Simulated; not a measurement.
A self-consistent single point of Ba2MgH6 (P-3m1, 9 atoms in the cell) with the unnamed code.

Computed with PBE0 (plane waves, PAW; the unnamed code).

```xyz
9
Lattice="5.8436 0.0000 0.0000 -2.9218 5.0607 0.0000 0.0000 0.0000 4.6382" Properties=species:S:1:pos:R:3 pbc="T T T"
Ba     2.9218     1.6869     1.2386
Ba     0.0000     3.3738     3.3996
Mg     0.0000     0.0000     0.0000
H      2.9218     3.3364     3.5961
H      0.0000     1.7243     1.0421
H      1.4933     0.8622     3.5961
H      1.4285     4.1985     1.0421
H      4.3503     0.8622     3.5961
H     -1.4285     4.1985     1.0421
```

Reference input (self-consistent single point, DFT, HSE06, plane waves, default PAW files): basis.ecutwfc = 30.9 Ry; kpoints.mp_grid.grid = 4 4 4; hamiltonian.xc = hse06; hamiltonian.pseudopotentials = {kind: paw}, with the files named one by one; scf.occupations.method = fixed. This run's input differs from it in these lines:

Input for the unnamed code:
```diff
@@ -21,3 +21,3 @@
 hamiltonian:
-  xc: hse06
+  xc: pbe0
   pseudopotentials:
```

Log, with long lists cut:

```
   [... inner SCF lines left out ...]
SCF 1 stopped early in 2 iterations: F = -13922.133149 eV  dr2 = 2.50e-4
Functional: x = 0.75 pbe(κ = 0.804, μ = 0.2195149727645171) + 0.25 exact, c = pbe(β = 0.06672455060314922)
Exchange kernel: α = 0.2500, full range, Wigner–Seitz truncation, v(0) = 14619.8350 eV·Å³, q-mesh 4×4×4, nearest image of the exchange supercell L = 18.55 Å, …
SCF 2 stopped early in 6 iterations: F = -13930.818953 eV  dr2 = 2.34e-6
hybrid outer 1: dexx = +1.177e-2 eV, tail = 3.57e-5 eV
Exchange kernel: α = 0.2500, full range, Wigner–Seitz truncation, v(0) = 14619.8350 eV·Å³, q-mesh 4×4×4, nearest image of the exchange supercell L = 18.55 Å, …
SCF 3 converged in 4 iterations: F = -13930.818938 eV  dr2 = 2.25e-9
hybrid outer 2: dexx = +5.979e-7 eV, tail = 2.41e-8 eV, Δε = 3.18e-3 eV (about 1.31e-4 eV left of the loop's levels), ΔF = 5.46e-4 eV/Å (tail 2.74e-4)
hybrid SCF converged: 2 outer / 10 inner (+2 warm-up), last move |dexx| = 5.98e-7 eV, tail = 2.41e-8 eV
Stability not checked (fock_operator)
Free energy (F): -13930.818938 eV
Frozen-core exchange: fock
Internal energy: -13930.818938 eV  (E = F + TS)
E sigma→0 (E₀):  -13930.818938 eV
Fermi energy:    3.798522 eV
--- Forces (eV/Å), atoms counted from 1 ---
  atom   1  Ba    -0.00000000    -0.00000000    -0.13089863
  atom   2  Ba     0.00000000     0.00000000     0.13089863
  atom   3  Mg     0.00000000    -0.00000000     0.00000000
  atom   4  H      0.00000000    -0.00470181     0.03869526
   [... lines left out ...]
  atom   9  H      0.00407189    -0.00235091    -0.03869526
--- Stress (GPa, compression-positive) ---
       -3.022518      -0.000000       0.000000
       -0.000000      -3.022518       0.000000
        0.000000       0.000000      -2.910865
  P = ⅓ Tr σ = -2.9853 GPa (-29.853 kbar)
  The stress holds the Pulay correction. Without it, at fixed plane waves, as pw.x and ABINIT print it: P = -3.0559 GPa
```

The run converged, with 12 iterations in all over 3 SCF loops. Against the reference run the pressure hardly changes (-2.97 to -2.99 GPa), the largest force hardly changes (0.134 to 0.131 eV/Å) and the gap on the mesh goes from 3.792 to 4.493 eV.

The starting cell comes from a database of computed structures (which also holds hypothetical and non-ambient phases and stackings), without a prior relaxation at this level. Its lattice was rescaled by a random factor within 2.5 % of one. The unnamed code's pressure includes its estimate of the finite-basis (Pulay) stress.

Cost on one core of a shared machine: roughly 50 s.
